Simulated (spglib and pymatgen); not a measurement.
```cif
data_Cr4Nb4V4
_chemical_formula_sum 'Nb4 V4 Cr4'
_space_group_name_H-M_alt 'Imma'
_space_group_IT_number 74
_space_group_name_Hall '-I 2b 2'
_cell_length_a 4.92483
_cell_length_b 5.04053
_cell_length_c 7.01481
_cell_angle_alpha 90.000
_cell_angle_beta 90.000
_cell_angle_gamma 90.000
loop_
_space_group_symop_operation_xyz
  'x, y, z'
  '-x, -y, -z'
  '-x, -y+1/2, z'
  'x, y+1/2, -z'
  'x, -y, -z'
  '-x, y, z'
  '-x, y+1/2, -z'
  'x, -y+1/2, z'
  'x+1/2, y+1/2, z+1/2'
  '-x+1/2, -y+1/2, -z+1/2'
  '-x+1/2, -y, z+1/2'
  'x+1/2, y, -z+1/2'
  'x+1/2, -y+1/2, -z+1/2'
  '-x+1/2, y+1/2, z+1/2'
  '-x+1/2, y, -z+1/2'
  'x+1/2, -y, z+1/2'
loop_
_atom_site_label
_atom_site_type_symbol
_atom_site_symmetry_multiplicity
_atom_site_Wyckoff_symbol
_atom_site_fract_x
_atom_site_fract_y
_atom_site_fract_z
_atom_site_occupancy
Nb1 Nb 4 e 0.00000 0.25000 0.62374 1
V1 V 4 a 0.00000 0.00000 0.00000 1
Cr1 Cr 4 c 0.25000 0.25000 0.25000 1
```

List the strongest reflections for Ag Kα radiation (λ = 0.560885 Å).

Simulated powder pattern, Ag Kα, λ = 0.560885 Å (kinematic, ideal powder, no thermal factors, no anomalous dispersion; the 30 strongest lines at most, above 1 %, up to 2θ = 30°):

```json
[
 {"2θ (°)": "7.86", "I/Imax (%)": "2.7", "hkl": "(011)"},
 {"2θ (°)": "7.98", "I/Imax (%)": "5.0", "hkl": "(101)"},
 {"2θ (°)": "12.78", "I/Imax (%)": "28", "hkl": "(020)"},
 {"2θ (°)": "12.96", "I/Imax (%)": "98", "hkl": "(112)"},
 {"2θ (°)": "13.08", "I/Imax (%)": "22", "hkl": "(200)"},
 {"2θ (°)": "15.08", "I/Imax (%)": "99", "hkl": "(121)"},
 {"2θ (°)": "15.19", "I/Imax (%)": "53", "hkl": "(013)"},
 {"2θ (°)": "15.26", "I/Imax (%)": "46", "hkl": "(103)"},
 {"2θ (°)": "15.28", "I/Imax (%)": "100", "hkl": "(211)"},
 {"2θ (°)": "15.75", "I/Imax (%)": "32", "hkl": "(022)"},
 {"2θ (°)": "16.00", "I/Imax (%)": "33", "hkl": "(202)"},
 {"2θ (°)": "19.95", "I/Imax (%)": "1.0", "hkl": "(123)"},
 {"2θ (°)": "20.10", "I/Imax (%)": "1.0", "hkl": "(213)"},
 {"2θ (°)": "22.33", "I/Imax (%)": "21", "hkl": "(132)"},
 {"2θ (°)": "22.47", "I/Imax (%)": "9.6", "hkl": "(024)"},
 {"2θ (°)": "22.64", "I/Imax (%)": "11", "hkl": "(204)"},
 {"2θ (°)": "22.68", "I/Imax (%)": "20", "hkl": "(312)"},
 {"2θ (°)": "23.72", "I/Imax (%)": "13", "hkl": "(033)"},
 {"2θ (°)": "23.77", "I/Imax (%)": "26", "hkl": "(231)"},
 {"2θ (°)": "23.95", "I/Imax (%)": "12", "hkl": "(015)"},
 {"2θ (°)": "23.98", "I/Imax (%)": "24", "hkl": "(321)"},
 {"2θ (°)": "23.99", "I/Imax (%)": "12", "hkl": "(105)"},
 {"2θ (°)": "24.10", "I/Imax (%)": "11", "hkl": "(303)"},
 {"2θ (°)": "25.72", "I/Imax (%)": "13", "hkl": "(040)"},
 {"2θ (°)": "26.08", "I/Imax (%)": "51", "hkl": "(224)"},
 {"2θ (°)": "26.33", "I/Imax (%)": "12", "hkl": "(400)"},
 {"2θ (°)": "28.95", "I/Imax (%)": "4.4", "hkl": "(240)"},
 {"2θ (°)": "29.18", "I/Imax (%)": "9.0", "hkl": "(332)"},
 {"2θ (°)": "29.28", "I/Imax (%)": "8.9", "hkl": "(116)"},
 {"2θ (°)": "29.37", "I/Imax (%)": "4.7", "hkl": "(420)"}
]
```

Structure: Materials Project mp-1220374, relaxed with DFT. By spglib and pymatgen, symprec 0.01 Å.
